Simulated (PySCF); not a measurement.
Gas-phase reaction: InH2Cl ⇌ InCl + 2 H

Energies from PySCF (xtb for GFN2), thermal terms from the rigid-rotor harmonic-oscillator model, ideal gas at 1 bar. † marks an energy on the PBE0/def2-TZVP geometry and frequencies; other levels use their own. Open shells (unrestricted): H (multiplicity 2); the rest are closed-shell singlets. GFN2 has no spin-polarisation term. In: scalar-relativistic def2 core potential, no spin-orbit coupling. InH2Cl: computed as isolated molecules; such fragments, hydroxides, amides, oligomers or adducts are transient or little studied in the gas. The harmonic model lacks anharmonicity and excited electronic states, which grow with temperature; levels with a mode under 35 cm⁻¹ are left out.

ΔH° and ΔS° at 298 K: BLYP/def2-TZVP† 332 kJ, 202 J/K; GFN2-xTB 386 kJ, 200 J/K; HF/def2-TZVP† 268 kJ, 202 J/K; M06-2X/def2-TZVP† 358 kJ, 202 J/K; PBE/def2-SVP 335 kJ, 201 J/K.

With the heat capacities included, give log10 K (1 bar) at 500, 600, 800, 1200, 2000 K from BLYP/def2-TZVP†, GFN2-xTB, HF/def2-TZVP†, M06-2X/def2-TZVP†, PBE/def2-SVP.


```json
[
 {"T (K)": "500", "BLYP/def2-TZVP†": "-24.0", "GFN2-xTB": "-29.8", "HF/def2-TZVP†": "-17.4", "M06-2X/def2-TZVP†": "-26.7", "PBE/def2-SVP": "-24.4"},
 {"T (K)": "600", "BLYP/def2-TZVP†": "-18.1", "GFN2-xTB": "-23.0", "HF/def2-TZVP†": "-12.6", "M06-2X/def2-TZVP†": "-20.4", "PBE/def2-SVP": "-18.5"},
 {"T (K)": "800", "BLYP/def2-TZVP†": "-10.8", "GFN2-xTB": "-14.5", "HF/def2-TZVP†": "-6.7", "M06-2X/def2-TZVP†": "-12.5", "PBE/def2-SVP": "-11.1"},
 {"T (K)": "1200", "BLYP/def2-TZVP†": "-3.4", "GFN2-xTB": "-6.0", "HF/def2-TZVP†": "-0.7", "M06-2X/def2-TZVP†": "-4.6", "PBE/def2-SVP": "-3.6"},
 {"T (K)": "2000", "BLYP/def2-TZVP†": "2.5", "GFN2-xTB": "0.9", "HF/def2-TZVP†": "4.2", "M06-2X/def2-TZVP†": "1.8", "PBE/def2-SVP": "2.3"}
]
```
